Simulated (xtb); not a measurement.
B(AsH2)(OH)(OMe) (CH6AsBO2), SMILES COB(O)[AsH2]. All values are semi-empirical tight-binding results from xtb (GFN2-xTB unless named), good for trends rather than for accurate numbers. Coordinates come from a GFN2-xTB optimisation. The structure was generated by enumeration, and PubChem lists no compound with its InChIKey, so it may never have been made. The values are those of a single conformer.

- orbital gap = 5.28 eV
- zero-point energy = 45.9 kcal/mol
- G − E(el) at 298.15 K (modified RRHO) = 25.1 kcal/mol
- static polarisability (D4 model) = 67.4 bohr³
- solvation energy, GFN2-xTB/ALPB(water) = -5.1 kcal/mol
- solvation energy, GFN2-xTB/ALPB(methanol) = -6.6 kcal/mol
